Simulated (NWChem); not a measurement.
System: C3H8Sn; SMILES C=[CH][SnH2][CH3]

```xyz
12

Sn     0.3158    -0.4412     0.0000
C     -1.7723    -0.9587     0.0000
C      0.4947     1.6937     0.0000
C     -0.5593     2.5150     0.0000
H      1.0930    -1.0858    -1.3925
H      1.0930    -1.0858     1.3925
H     -2.2639    -0.5516     0.8949
H     -1.8884    -2.0516     0.0000
H     -2.2639    -0.5516    -0.8949
H      1.4996     2.1349     0.0000
H     -1.5924     2.1474     0.0000
H     -0.4445     3.6062     0.0000
```
Atoms are numbered in this order, from 1.

Program: NWChem. Medium grid unless said otherwise, to which SCAN and Minnesota functionals are sensitive. Structure relaxed at the PBE0/def2-SVP level. No frequency run checked for a minimum. def2 effective core potentials on Sn; no spin-orbit coupling.

For level M05-2X/def2-SVP:

```
Item                         Result
---------------------------  ------
highest occupied level (eV)   -8.97
orbital gap (eV)               9.98
```

How do the values read with level PW91/def2-SVP instead?

The highest occupied level (eV) is -6.59 and the orbital gap (eV) is 5.51.
